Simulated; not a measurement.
# LuSF (R-3m): the host for defect calculations, part 2 of 2

Before any defect goes in: LuSF (R-3m) at rest, and how it screens a charge.

Plane-wave PAW DFT, PBEsol; relaxation of the host's cell and atoms (the session's first sound run).

So far: The starting structure; Host cell relaxation. The relaxed cell has a = 3.883, c = 24.707 Å (conventional setting).

### Step 3. Dielectric tensors of the host

The response to a uniform electric field gives the electronic dielectric tensor.

This step: plane-wave PAW DFPT, PBEsol; dielectric tensors, Born charges and zone-centre modes of the host.

eps/input.yaml

```yaml
crystal:
  lattice:
    - [1.9417154781, 1.121049954, 8.2355939941]
    - [-1.9417154781, 1.121049954, 8.2355939941]
    - [0.0, -2.2420999079, 8.2355939941]
  atoms:
    - { symbol: Lu, position: [1.0, 0.0, 0.0] }
    - { symbol: Lu, position: [0.5, 0.5, 0.5] }
    - { symbol: S, position: [0.608798143, 0.608798143, 0.608798143] }
    - { symbol: S, position: [0.391201857, 0.391201857, 0.391201857] }
    - { symbol: F, position: [0.8177703643, 0.8177703643, 0.8177703643] }
    - { symbol: F, position: [0.1822296357, 0.1822296357, 0.1822296357] }
basis:
  ecutwfc: 420
hamiltonian:
  xc: pbesol
kpoints:
  mp_grid: { grid: [7, 7, 7] }
scf:
  occupations: { method: fixed }
  max_iter: 100
phonons:
  method: dfpt
  dielectric: true
  rigid_motions: translations
```

Started as:

```sh
$ dft run input.yaml --threads 32 --pin off --max-ram 84787MiB --backend cpu --events-out ev --progress --plain --runs-dir out
```

Numbers of over 12 decimals in the logs are rounded to 6 here.

Log:

```text
[...]
Crystal: 6 atoms, lattice volume = 107.561 Å³
Basis set: ecut = 420 eV, 2121 PW (Γ), exchange–correlation on 120×120×120 points (8 copies of the dense FFT grid, shifted against one another)
Bands: 46, of which v1, the nominal top of the filled ones, is band 38 counted from 1 (37 counted from 0)
Symmetry: 12 space group operations
k-points: 100 of 343 (irreducible under 2 space group operations, time reversal used)
[...]
SCF iter   1: F=—  HF=-32605.601457 eV  |Δ(HF+E_count)|=         —  Δρ=1.05e-2  dr2=9.82e-2  Hψ=17683
[...]
SCF iter  13: F=-32605.570099 eV  HF=-32605.570099 eV  |Δ(HF+E_count)|=  7.28e-12  Δρ=7.88e-8  dr2=8.10e-12  Hψ=31127
SCF 1 converged in 13 iterations: F = -32605.570099 eV  dr2 = 8.10e-12
[...]
NSCF: frozen V_eff on 10 k-points
DFPT response loops at Γ: preconditioner auto → Resta (q_TF=auto, 2.575 Å⁻¹)  ε∞=5.2 (no band partly filled); β = 1.00, the filter's whole step (`scf.mixing.beta` (0.50) is not read by the response loops at its default; [...]
── the response to a field inside a basis, on 10×10×10 k-points: an SCF that follows is theirs, and a resumed run solves both again ──
Bands: 39, of which v1, the nominal top of the filled ones, is band 38 counted from 1 (37 counted from 0)
k-points: 110 of 1000
[...]
Eigensolver: Dense (110 Hₖ)
SCF iter   1: F=—  HF=-32605.490938 eV  |Δ(HF+E_count)|=         —  Δρ=3.66e-4  dr2=3.51e-5
[...]
SCF iter   5: F=-32605.490958 eV  HF=-32605.490958 eV  |Δ(HF+E_count)|=   5.09e-7  Δρ=1.05e-5  dr2=9.22e-8
SCF 1 converged in 5 iterations: F = -32605.490958 eV  dr2 = 9.22e-8
[...]
SCF converged after 13 iterations
Free energy (F): -32605.570099 eV
[...]
Internal energy: -32605.570099 eV  (E = F + TS)
E sigma→0 (E₀):  -32605.570099 eV
Fermi energy:    9.470273 eV
[...]
--- Band table (eV; the first three rows and the last of 100) ---
[...]
--- Phonons (Γ-DFPT): 8 representative perturbations + reference, on 100 of 343 k-points (Σ response iterations 37) ---
  k mesh reduced under 2 symmetry operations, with k and −k counted as one. Each operation leaves every solved perturbation unchanged. A smaller set is not considered because the run solves the response to a homogeneous field
  ASR residual: 4.802e-5 → 0.000e0 eV/Å²; symmetrization residual: 4.020e-5 eV/Å²
  ASR residual per site (eV/Å²): 2.38e-5 7.16e-6 2.70e-5 2.70e-5 4.80e-5 4.80e-5
  Γ frequencies (cm⁻¹): 0.00 0.00 0.00 44.79 44.79 128.16 184.17 184.17 198.46 200.03 218.41 218.41 219.58 219.58 295.30 340.94 460.33 460.33
  ε∞ (high-frequency dielectric tensor):
        5.186534     0.000000     0.000000
        0.000000     5.186534     0.000000
        0.000000     0.000000     5.231039
  ε⁰ (static dielectric tensor: ions relaxed, cell fixed):
       15.674425     0.000000    -0.000000
        0.000000    15.674425    -0.000000
       -0.000000    -0.000000    13.529205
  ε⁰ − ε∞ (ionic part):
       10.487891     0.000000    -0.000000
        0.000000    10.487891    -0.000000
       -0.000000    -0.000000     8.298166
  softest optical mode at Γ: 44.79 cm⁻¹; the repairs (sum rule, projections) moved no ω² at Γ by more than (3.32 cm⁻¹)²
  Born effective charges Z* (e; rows j = field, columns β = displacement):
    site 0:
         4.19697    0.00000    0.00000
         0.00000    4.19697   -0.00000
         0.00000   -0.00000    2.13581
    site 1:
         3.69731    0.00000    0.00000
         0.00000    3.69731    0.00000
         0.00000    0.00000    5.40294
    site 2:
        -2.26591    0.00000   -0.00000
         0.00000   -2.26591   -0.00000
        -0.00000   -0.00000   -2.56929
    site 3:
        -2.26591    0.00000   -0.00000
         0.00000   -2.26591   -0.00000
        -0.00000   -0.00000   -2.56929
    site 4:
        -1.68123    0.00000    0.00000
         0.00000   -1.68123    0.00000
        -0.00000    0.00000   -1.20008
    site 5:
        -1.68123    0.00000    0.00000
         0.00000   -1.68123    0.00000
        -0.00000    0.00000   -1.20008
  Z* charge neutrality: 4.613e-3 e pre-enforcement
  solved inside a basis spanned on kpoints, on 10×10×10 k-points, its susceptibility summed on 12×12×12: ε∞ is read to err by 1.8e-2, Z* by 2.8e-2 e (field_mesh: kpoints solves on kpoints); Z* is corrected for what the basis lacks
  optical modes at Γ without the LO–TO term, one row a degenerate level:
      ω (cm⁻¹)  modes    IR ((D/Å)²/amu)
         44.79      2             0.0468
        128.16      1             0.4599
        184.17      2            31.2317
        198.46      1             0.0000
        200.03      1            14.4666
        218.41      2             0.0000
        219.58      2             5.4803
        295.30      1             2.5227
        340.94      1             0.0000
        460.33      2             0.0000
  optical modes at Γ + LO–TO along q̂ = [1.0000, 0.0000, 0.0000]:
      ω (cm⁻¹)  modes    IR ((D/Å)²/amu)
         44.79      1             0.0234
         45.11      1             0.0024
        128.16      1             0.4599
[...]
optical modes at Γ + LO–TO along q̂ = [0.0000, 1.0000, 0.0000]:
      ω (cm⁻¹)  modes    IR ((D/Å)²/amu)
[...]
340.94      1             0.0000
        460.33      2             0.0000
  optical modes at Γ + LO–TO along q̂ = [0.0000, 0.0000, 1.0000]:
      ω (cm⁻¹)  modes    IR ((D/Å)²/amu)
         44.79      2             0.0468
        130.08      1             0.0368
        184.17      2            31.2317
        198.46      1             0.0000
        218.41      2             0.0000
        219.58      2             5.4803
        270.56      1             2.6621
        340.94      1             0.0000
        345.92      1            14.7503
        460.33      2             0.0000
```

It took 75 s on 32 threads of Arm Neoverse V2, shared host; peak memory 3.1 GiB.

Electronic dielectric tensor:

```
5.19 0.00 0.00
0.00 5.19 0.00
0.00 0.00 5.23
```

Static dielectric tensor:

```
15.67  0.00  0.00
 0.00 15.67  0.00
 0.00  0.00 13.53
```

The principal values of the electronic dielectric tensor are 5.19, 5.19 and 5.23. The principal values of the static dielectric tensor are 13.53, 15.67 and 15.67.

### Step 4. Defect free supercell relaxed in its symmetry

This cell, the one that will hold the defects, is built from the relaxed host. Its coarser k-points can move the atoms a little, so it is relaxed from the symmetric sites, as the reference for the test of stability.

This step: plane-wave PAW DFT, PBEsol; relaxation of the defect-free supercell in its symmetry.

System of this step: LuSF (R-3m). The cell holds 192 atoms: 64 Lu, 64 S and 64 F. Its edges and angles: a = 15.534 Å, b = 15.534 Å, c = 17.071 Å, α = 76.9°, β = 76.9°, γ = 60.0°.

pristine.symmetric/input.yaml

```yaml
crystal:
  lattice:
    - [-7.7668619124, 13.4525994476, 0.0]
    - [-15.5337238247, 0.0, 0.0]
    - [-3.8834309562, 2.2420999079, 16.4711879882]
  atoms:
    - { symbol: Lu, position: [0.0, 0.0, 0.0] }
    - { symbol: Lu, position: [0.125, 0.125, 0.25] }
    - { symbol: S, position: [0.0978004642, 0.0978004642, 0.4131972145] }
    - { symbol: S, position: [0.1521995358, 0.1521995358, 0.0868027855] }
    - { symbol: F, position: [0.0455574089, 0.0455574089, 0.2266555464] }
    - { symbol: F, position: [0.2044425911, 0.2044425911, 0.2733444536] }
    - { symbol: Lu, position: [0.0, 0.0, 0.5] }
    - { symbol: Lu, position: [0.125, 0.125, 0.75] }
    - { symbol: S, position: [0.0978004642, 0.0978004642, 0.9131972145] }
    - { symbol: S, position: [0.1521995358, 0.1521995358, 0.5868027855] }
    - { symbol: F, position: [0.0455574089, 0.0455574089, 0.7266555464] }
    - { symbol: F, position: [0.2044425911, 0.2044425911, 0.7733444536] }
    - { symbol: Lu, position: [0.0, 0.25, 0.0] }
    - { symbol: Lu, position: [0.125, 0.375, 0.25] }
    - { symbol: S, position: [0.0978004642, 0.3478004642, 0.4131972145] }
    - { symbol: S, position: [0.1521995358, 0.4021995358, 0.0868027855] }
    - { symbol: F, position: [0.0455574089, 0.2955574089, 0.2266555464] }
    - { symbol: F, position: [0.2044425911, 0.4544425911, 0.2733444536] }
    - { symbol: Lu, position: [0.0, 0.25, 0.5] }
    - { symbol: Lu, position: [0.125, 0.375, 0.75] }
    - { symbol: S, position: [0.0978004642, 0.3478004642, 0.9131972145] }
    - { symbol: S, position: [0.1521995358, 0.4021995358, 0.5868027855] }
    - { symbol: F, position: [0.0455574089, 0.2955574089, 0.7266555464] }
    - { symbol: F, position: [0.2044425911, 0.4544425911, 0.7733444536] }
    - { symbol: Lu, position: [0.0, 0.5, 0.0] }
    - { symbol: Lu, position: [0.125, 0.625, 0.25] }
    - { symbol: S, position: [0.0978004642, 0.5978004642, 0.4131972145] }
    - { symbol: S, position: [0.1521995358, 0.6521995358, 0.0868027855] }
    - { symbol: F, position: [0.0455574089, 0.5455574089, 0.2266555464] }
    - { symbol: F, position: [0.2044425911, 0.7044425911, 0.2733444536] }
[... 156 atom lines left out ...]
    - { symbol: Lu, position: [0.75, 0.75, 0.5] }
    - { symbol: Lu, position: [0.875, 0.875, 0.75] }
    - { symbol: S, position: [0.8478004642, 0.8478004642, 0.9131972145] }
    - { symbol: S, position: [0.9021995358, 0.9021995358, 0.5868027855] }
    - { symbol: F, position: [0.7955574089, 0.7955574089, 0.7266555464] }
    - { symbol: F, position: [0.9544425911, 0.9544425911, 0.7733444536] }
basis:
  ecutwfc: 420
  xc_grid: 2
hamiltonian:
  xc: pbesol
kpoints:
  mp_grid: { grid: [1, 1, 1] }
scf:
  occupations: { method: fermi_dirac, width: 0.01 }
  max_iter: 100
  lower_state_search: "off"
output:
  forces: true
relax:
  f_tol: 0.015
  max_steps: 60
  escape_saddle: false
checkpoint:
  write: "../pristine.symmetric.run"
  compress: false
  write_wavefunctions: false
  write_every: 100000
```

Started as:

```sh
$ dft run input.yaml --threads 32 --pin off --max-ram 84787MiB --backend cuda --events-out ev --progress --plain --runs-dir out --max-vram 78GiB
```

Log:

```text
[...]
device memory: the entry about to start is reckoned to put 12.0 GiB on a device that reports 180.7 GiB free (of which the cap on the GPU budget leaves the run 78.0 GiB)
GPU FFT provider: cuFFT
GPU libraries: cuBLAS 13.8.1, cuFFT 12.4.0, cuSOLVER 12.3.2
GPU matrix products: emulated (plane waves: as basis.precision tells), large ones in fixed point in workspaces of 1.00 GiB
Crystal: 192 atoms, lattice volume = 3441.967 Å³
Basis set: ecut = 420 eV, 67217 PW (Γ), exchange–correlation on 216×216×240 points (8 copies of the dense FFT grid, shifted against one another)
Bands: 1460, of which v1, the nominal top of the filled ones, is band 1216 counted from 1 (1215 counted from 0)
Symmetry: 128 space group operations
[...]
k-points: 1
[...]
GPU buffer pool allocated for 1399680 grid points (all kernels)
GPU transforms: local potential and band sums: pruned to the plane-wave sphere, on 108×108×120
[...]
SCF iter   1: F=—  HF=-1043378.250848 eV  |Δ(HF+E_count)|=         —  Δρ=1.04e-2  dr2=2.99e0  Hψ=7194
[...]
SCF iter   9: F=-1043377.395458 eV  HF=-1043377.395458 eV  |Δ(HF+E_count)|=   6.65e-6  Δρ=4.84e-6  dr2=8.28e-7  Hψ=6312
SCF 1 converged in 9 iterations: F = -1043377.395458 eV  dr2 = 8.28e-7
[...]
relax step   1: F+E_penalty+E_count = -1043377.39545764 eV  Δ(F+E_penalty+E_count) = +0.000e0 eV  max|allowed force component| = 4.479e-3 eV/Å  Δτ_max = 0.0000 Å  (9 SCF iters, dr2 threshold 5.63e-6 eV, accepted)
[...]
SCF iter   5: F=-1043377.395459 eV  HF=-1043377.395459 eV  |Δ(HF+E_count)|=   5.01e-9  Δρ=8.86e-7  dr2=1.39e-8  Hψ=5861
SCF 2 converged in 5 iterations: F = -1043377.395459 eV  dr2 = 1.39e-8
relax step   2: F+E_penalty+E_count = -1043377.39545862 eV  Δ(F+E_penalty+E_count) = -9.845e-7 eV  max|allowed force component| = 4.479e-3 eV/Å  Δτ_max = 0.0000 Å  (5 SCF iters, accepted)
SCF converged after 5 iterations
Free energy (F): -1043377.395459 eV
[...]
Internal energy: -1043377.395459 eV  (E = F + TS)
E sigma→0 (E₀):  -1043377.395459 eV
Fermi energy:    10.540996 eV
[...]
--- Forces (eV/Å), atoms counted from 1 ---
  atom   1  Lu     0.00000000    -0.00000000    -0.00000000
  atom   2  Lu    -0.00000000     0.00000000    -0.00000000
  atom   3  S      0.00447859    -0.00258572    -0.00283650
  atom   4  S     -0.00447859     0.00258572     0.00283650
  atom   5  F     -0.00039305     0.00022692     0.00046617
  atom   6  F      0.00039305    -0.00022692    -0.00046617
  [... 186 more lines of this table ...]
  max |Σ_I F_I| component: 3.11e-17 eV/Å
--- Relaxed structure (2 steps of the walk, 2 accepted, 0 SCFs on fresh bases) ---
[...]
atoms:
    - { symbol: Lu, position: [0.0, 0.0, 0.0] }
    - { symbol: Lu, position: [0.125, 0.125, 0.250000] }
    - { symbol: S, position: [0.097800, 0.097800, 0.413197] }
    - { symbol: S, position: [0.1521995358, 0.152200, 0.086803] }
    - { symbol: F, position: [0.0455574089, 0.0455574089, 0.226656] }
    - { symbol: F, position: [0.2044425911, 0.204443, 0.273344] }
  [... 186 more lines of this table ...]
```

Wall time 4.1 s (1 × NVIDIA GB200 with 32 threads); peak memory 1.6 GiB.

No atom moved by 0.005 Å in the relaxation.

### Step 5. Defect free supercell relaxed from displaced atoms

This step: plane-wave PAW DFT, PBEsol; relaxation of the defect-free supercell from random displacements, a test of the host's stability.

pristine.rattled/input.yaml, as its differences from pristine.symmetric/input.yaml of step 4:

```diff
@@ -58,6 +58,6 @@
   f_tol: 0.015
-  max_steps: 60
-  escape_saddle: false
+  max_steps: 120
+  random_displacement: { amplitude: 0.06, seed: 62 }
 checkpoint:
-  write: "../pristine.symmetric.run"
+  write: "../pristine.rattled.run"
   compress: false
```

Log:

```text
[...]
GPU FFT provider: cuFFT
GPU libraries: cuBLAS 13.8.1, cuFFT 12.4.0, cuSOLVER 12.3.2
[...]
Crystal: 192 atoms, lattice volume = 3441.967 Å³
Basis set: ecut = 420 eV, 67217 PW (Γ), exchange–correlation on 216×216×240 points (8 copies of the dense FFT grid, shifted against one another)
Bands: 1460, of which v1, the nominal top of the filled ones, is band 1216 counted from 1 (1215 counted from 0)
Symmetry: 1 space group operations
k-points: 1
[...]
GPU buffer pool allocated for 1399680 grid points (all kernels)
[...]
SCF iter   1: F=—  HF=-1043375.509574 eV  |Δ(HF+E_count)|=         —  Δρ=1.04e-2  dr2=3.00e0  Hψ=7206
[...]
SCF iter   8: F=-1043374.674752 eV  HF=-1043374.674754 eV  |Δ(HF+E_count)|=   4.16e-6  Δρ=1.13e-5  dr2=3.83e-6  Hψ=8544
SCF 1 converged in 8 iterations: F = -1043374.674752 eV  dr2 = 3.83e-6
[...]
relax step   1: F+E_penalty+E_count = -1043374.67475195 eV  Δ(F+E_penalty+E_count) = +0.000e0 eV  max|allowed force component| = 9.661e-1 eV/Å  Δτ_max = 0.0000 Å  (8 SCF iters, dr2 threshold 5.63e-6 eV, accepted)
[...]
relax step   2: F+E_penalty+E_count = -1043375.74057759 eV  Δ(F+E_penalty+E_count) = -1.066e0 eV  max|allowed force component| = 1.209e0 eV/Å  Δτ_max = 0.1944 Å  (9 SCF iters, dr2 threshold 5.83e-5 eV, accepted)
relax step   3: F+E_penalty+E_count = -1043377.39205020 eV  Δ(F+E_penalty+E_count) = -1.651e0 eV  max|allowed force component| = 2.720e-2 eV/Å  Δτ_max = 0.1383 Å  (8 SCF iters, dr2 threshold 9.13e-5 eV, accepted)
relax step   4: F+E_penalty+E_count = -1043377.39210292 eV  Δ(F+E_penalty+E_count) = -5.273e-5 eV  max|allowed force component| = 2.708e-2 eV/Å  Δτ_max = 0.0000 Å  (7 SCF iters, accepted)
SCF iter   1: F=—  HF=-1043377.407430 eV  |Δ(HF+E_count)|=         —  Δρ=1.14e-3  dr2=3.30e-2  Hψ=2627
[...]
SCF iter  10: F=-1043377.395520 eV  HF=-1043377.395520 eV  |Δ(HF+E_count)|=   5.23e-8  Δρ=7.61e-7  dr2=1.74e-8  Hψ=6633
SCF 5 converged in 10 iterations: F = -1043377.395520 eV  dr2 = 1.74e-8
relax step   5: F+E_penalty+E_count = -1043377.39552005 eV  Δ(F+E_penalty+E_count) = -3.417e-3 eV  max|allowed force component| = 5.198e-3 eV/Å  Δτ_max = 0.0136 Å  (10 SCF iters, accepted)
SCF converged after 10 iterations
Free energy (F): -1043377.395520 eV
[...]
Internal energy: -1043377.395520 eV  (E = F + TS)
E sigma→0 (E₀):  -1043377.395520 eV
Fermi energy:    10.540495 eV
[...]
--- Forces (eV/Å), atoms counted from 1 ---
  atom   1  Lu     0.00072457    -0.00092799    -0.00119245
  atom   2  Lu    -0.00125858     0.00100909    -0.00045160
  atom   3  S     -0.00247423     0.00175862     0.00007775
  atom   4  S      0.00136088    -0.00263550    -0.00031009
  atom   5  F      0.00090520     0.00032873    -0.00003079
  atom   6  F      0.00003708     0.00023870     0.00126062
  [... 186 more lines of this table ...]
  max |Σ_I F_I| component: 1.66e-4 eV/Å
--- Relaxed structure (5 steps of the walk, 5 accepted, 0 SCFs on fresh bases) ---
[...]
atoms:
    - { symbol: Lu, position: [-0.000385, 0.000152, 0.000139] }
    - { symbol: Lu, position: [0.124617, 0.125145, 0.250096] }
    - { symbol: S, position: [0.097418, 0.097860, 0.413290] }
    - { symbol: S, position: [0.151905, 0.152361, 0.086917] }
    - { symbol: F, position: [0.045170, 0.045710, 0.226736] }
    - { symbol: F, position: [0.204045, 0.204609, 0.273388] }
  [... 186 more lines of this table ...]
```

The job ended after 11 s (1 × NVIDIA GB200 with 32 threads; peak memory 1.6 GiB).

The steps of the relaxation:

| step | energy less that of the first step (eV) | largest force component (eV/Å) |
| --- | --- | --- |
| 1 | 0.0000 | 0.9661 |
| 2 | -1.0658 | 1.2088 |
| 3 | -2.7173 | 0.0272 |
| 4 | -2.7174 | 0.0271 |
| 5 | -2.7208 | 0.0052 |

The relaxation ends 14 meV an atom lower than the displaced start, with a largest force component of 0.0052 eV/Å.

### Step 6. Outcome

| Property | Result |
| --- | --- |
| primitive cell vectors, lengths | 8.535, 8.535, 8.535 Å |
| electronic dielectric constant | principal values (5.19, 5.19, 5.23) |
| static dielectric constant | principal values (13.53, 15.67, 15.67) |
| gap on the k-mesh of the response run (PBEsol) | 2.19 eV |
| supercell relaxed in its symmetry less the displaced and relaxed one | 0.000 eV |

Step 5: The energy fell by 2.721 eV from the randomly displaced start; the atoms end within 0.005 Å of the sites as typed, once the mean shift is taken out. The displaced cell ends within 0.01 eV of the symmetric one relaxed in its symmetry, so no lower structure shows in this supercell. The k-mesh can miss the band edges, so this gap is an upper bound at this level. All at zero temperature.

[Logs are printed without paths, hosts, clocks, repeated set-up lines and the standing remarks that a program may print on its own settings, such as how far it seeks lower states.]

[Hosts, paths, dates, database ids (printed as entryN), source tags and the programs' standing remarks are cut or masked in the printed files.]

[Runs of the host that timed out are not shown.]

[For some hosts the program warned that the k-mesh of the response run may be too coarse for force constants and the static dielectric constant; such warnings are not always shown.]
